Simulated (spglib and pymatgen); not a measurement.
**YAlPd: a form to analyse**

An unreduced description of a crystal follows.

```yaml
crystal:
  lattice:
    - [-1.06984, -8.11924, 0.60161]
    - [-0.91392, 5.71052, 5.82952]
    - [-4.18812, 4.00836, 4.18202]
  atoms:
    - { symbol: Al, position: [0.09779, 0.47877, 0.14912] }
    - { symbol: Al, position: [0.86267, 0.24365, 0.61936] }
    - { symbol: Al, position: [0.62755, 0.00853, 0.38424] }
    - { symbol: Pd, position: [0.86267, 0.74365, 0.88424] }
    - { symbol: Pd, position: [0.52934, 0.91032, 0.05091] }
    - { symbol: Pd, position: [0.19600, 0.57699, 0.71757] }
    - { symbol: Y, position: [0.44647, 0.32745, 0.30044] }
    - { symbol: Y, position: [0.86267, 0.74365, 0.46804] }
    - { symbol: Y, position: [0.27887, 0.15985, 0.88424] }
```

Problem. Reduce this cell to its standard setting and name the space group.

Solution. Hexagonal, point group -6m2, Pearson symbol hP9; the primitive cell holds 9 atoms. Sites, in one of the equivalent choices of origin:

Space group P-62m (No. 189); a = 7.148 Å, b = 7.148 Å, c = 4.041 Å, α = 90.00°, β = 90.00°, γ = 120.00°

```tsv
atom	site	symmetry	x	y	z
Y	3g	m2m	0.4162	0.4162	0.5000
Al	3f	m2m	0.0000	0.2351	0.0000
Pd	2c	-6..	0.3333	0.6667	0.0000
Pd	1b	-62m	0.0000	0.0000	0.5000
```

The structure is the DFT-relaxed one (GGA, GGA+U or r2SCAN) of Materials Project entry mp-12961. (spglib and pymatgen; tolerance 0.01 Å.)
